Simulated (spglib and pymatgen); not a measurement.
BiS2 structure problem

```cif
data_Bi8S16
_chemical_formula_sum 'Bi8 S16'
_space_group_name_H-M_alt 'C2/m'
_space_group_IT_number 12
_space_group_name_Hall '-C 2y'
_cell_length_a 15.87101
_cell_length_b 4.04411
_cell_length_c 11.65460
_cell_angle_alpha 90.000
_cell_angle_beta 127.115
_cell_angle_gamma 90.000
loop_
_atom_site_label
_atom_site_type_symbol
_atom_site_symmetry_multiplicity
_atom_site_Wyckoff_symbol
_atom_site_fract_x
_atom_site_fract_y
_atom_site_fract_z
_atom_site_occupancy
Bi1 Bi 4 i 0.29977 0.00000 0.40113 1
Bi2 Bi 4 i 0.39140 0.00000 0.10618 1
S1 S 4 i 0.34204 0.00000 0.65547 1
S2 S 4 i 0.28883 0.50000 0.15015 1
S3 S 4 i 0.07769 0.00000 0.03839 1
S4 S 4 i 0.03564 0.00000 0.44931 1
```

Question: List the strongest reflections for Ag Kα radiation (λ = 0.560885 Å).

Answer: Simulated powder pattern, Ag Kα, λ = 0.560885 Å (kinematic, ideal powder, no thermal factors, no anomalous dispersion; the 30 strongest lines at most, above 1 %, up to 2θ = 30°):

```json
[
 {"2θ (°)": "5.08", "d (Å)": "6.328", "I/Imax (%)": "19", "hkl": "(200)"},
 {"2θ (°)": "5.59", "d (Å)": "5.750", "I/Imax (%)": "13", "hkl": "(-2 0 2)"},
 {"2θ (°)": "6.92", "d (Å)": "4.647", "I/Imax (%)": "16", "hkl": "(002)"},
 {"2θ (°)": "7.68", "d (Å)": "4.186", "I/Imax (%)": "55", "hkl": "(201)"},
 {"2θ (°)": "8.14", "d (Å)": "3.949", "I/Imax (%)": "25", "hkl": "(-4 0 2)"},
 {"2θ (°)": "8.35", "d (Å)": "3.852", "I/Imax (%)": "26", "hkl": "(110)"},
 {"2θ (°)": "8.36", "d (Å)": "3.846", "I/Imax (%)": "46", "hkl": "(-2 0 3)"},
 {"2θ (°)": "9.15", "d (Å)": "3.514", "I/Imax (%)": "14", "hkl": "(-4 0 3)"},
 {"2θ (°)": "9.61", "d (Å)": "3.348", "I/Imax (%)": "29", "hkl": "(111)"},
 {"2θ (°)": "10.28", "d (Å)": "3.130", "I/Imax (%)": "100", "hkl": "(-3 1 2)"},
 {"2θ (°)": "11.02", "d (Å)": "2.919", "I/Imax (%)": "43", "hkl": "(310)"},
 {"2θ (°)": "12.08", "d (Å)": "2.665", "I/Imax (%)": "42", "hkl": "(-1 1 3)"},
 {"2θ (°)": "12.38", "d (Å)": "2.600", "I/Imax (%)": "13", "hkl": "(-6 0 2)"},
 {"2θ (°)": "12.58", "d (Å)": "2.561", "I/Imax (%)": "14", "hkl": "(401)"},
 {"2θ (°)": "13.18", "d (Å)": "2.443", "I/Imax (%)": "14", "hkl": "(-5 1 3)"},
 {"2θ (°)": "13.57", "d (Å)": "2.374", "I/Imax (%)": "27", "hkl": "(-5 1 1)"},
 {"2θ (°)": "13.82", "d (Å)": "2.330", "I/Imax (%)": "14", "hkl": "(-4 0 5)"},
 {"2θ (°)": "13.87", "d (Å)": "2.323", "I/Imax (%)": "18", "hkl": "(004)"},
 {"2θ (°)": "14.50", "d (Å)": "2.223", "I/Imax (%)": "19", "hkl": "(113)"},
 {"2θ (°)": "15.94", "d (Å)": "2.022", "I/Imax (%)": "27", "hkl": "(020)"},
 {"2θ (°)": "16.13", "d (Å)": "1.999", "I/Imax (%)": "25", "hkl": "(-5 1 5)"},
 {"2θ (°)": "16.60", "d (Å)": "1.943", "I/Imax (%)": "16", "hkl": "(-7 1 4)"},
 {"2θ (°)": "16.75", "d (Å)": "1.926", "I/Imax (%)": "15", "hkl": "(-7 1 2)+(220)"},
 {"2θ (°)": "17.07", "d (Å)": "1.889", "I/Imax (%)": "15", "hkl": "(511)"},
 {"2θ (°)": "17.72", "d (Å)": "1.821", "I/Imax (%)": "15", "hkl": "(221)"},
 {"2θ (°)": "18.03", "d (Å)": "1.790", "I/Imax (%)": "14", "hkl": "(-2 2 3)"},
 {"2θ (°)": "18.52", "d (Å)": "1.743", "I/Imax (%)": "12", "hkl": "(-8 0 1)"},
 {"2θ (°)": "19.09", "d (Å)": "1.692", "I/Imax (%)": "19", "hkl": "(-3 1 6)"},
 {"2θ (°)": "20.24", "d (Å)": "1.596", "I/Imax (%)": "13", "hkl": "(-6 2 2)+(-8 0 7)"},
 {"2θ (°)": "21.09", "d (Å)": "1.533", "I/Imax (%)": "15", "hkl": "(314)+(-10 0 6)"}
]
```

Structure: Materials Project mp-971673, relaxed with DFT. Analysis: spglib and pymatgen, 0.01 Å.
